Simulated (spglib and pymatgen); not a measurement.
Simulated powder pattern, Cu Kα, λ = 1.54184 Å (kinematic, ideal powder, no thermal factors, no anomalous dispersion; the 14 strongest lines at most, above 1 %, up to 2θ = 90°):

```csv
2θ (°),I/Imax (%)
26.44,12
34.29,82
34.95,22
35.47,100
37.48,18
39.82,46
42.61,27
43.98,19
54.00,12
55.83,11
60.81,14
68.76,12
69.48,13
75.92,11
```

Question: Which structure gives this pattern?
A. ZnS, P6₃mc (No. 186), a = b = 3.8058 Å, c = 6.2380 Å, α = β = 90.00°, γ = 120.00°
B. PrZn3, Pnma (No. 62), a = 6.7420 Å, b = 4.5278 Å, c = 10.2698 Å, α = β = γ = 90.00°
C. ZnS, P3m1 (No. 156), a = b = 3.8051 Å, c = 24.9159 Å, α = β = 90.00°, γ = 120.00°
D. PrZn2, Imma (No. 74), a = 4.6029 Å, b = 7.5406 Å, c = 7.4167 Å, α = β = γ = 90.00°

Answer: B, PrZn3, Pnma (No. 62), a = 6.7420 Å, b = 4.5278 Å, c = 10.2698 Å, α = β = γ = 90.00°

Other candidates: PrZn2, DFT-relaxed, Materials Project mp-1072856; ZnS, DFT-relaxed, Materials Project mp-556395; ZnS, DFT-relaxed, Materials Project mp-560588.

Coordinates from mp-1188870 of the Materials Project (computed, not measured). Analysis: spglib and pymatgen, 0.01 Å.
